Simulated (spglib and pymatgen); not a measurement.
A powder of InAsPt$_{5}$ is tetragonal.

Simulated powder pattern, Cu Kα, λ = 1.54184 Å (kinematic, ideal powder, no thermal factors, no anomalous dispersion; the 18 strongest lines at most, above 1 %, up to 2θ = 90°):

```
2θ (°)  I/Imax (%)
------  ----------
22.07          4.8
25.08          7.0
31.41           13
33.65          3.4
33.91           23
38.02           13
40.61          100
45.01           43
51.48          8.1
52.22          4.2
60.35           14
65.55           14
70.75           13
74.69           13
75.89          4.6
78.36          6.7
80.04           29
87.90          7.5
```

Question: Assign Miller indices and find the cell.

Answer: Centring P, a = 4.0278 Å, b = 4.0278 Å, c = 7.1006 Å, α = 90.00°, β = 90.00°, γ = 90.00°. Lines: 22.07° (100), 25.08° (002), 31.41° (110), 33.65° (102), 33.91° (111), 38.02° (003), 40.61° (112), 45.01° (200), 51.48° (004), 52.22° (202), 60.35° (203), 65.55° (220), 70.75° (204), 74.69° (115), 75.89° (311), 78.36° (223), 80.04° (312), 87.90° (224). The structure behind the pattern has space group P4/mmm (No. 123); the lines alone need not fix it.

Structure: Materials Project mp-1025212, relaxed with DFT. Analysis: spglib and pymatgen, 0.01 Å.
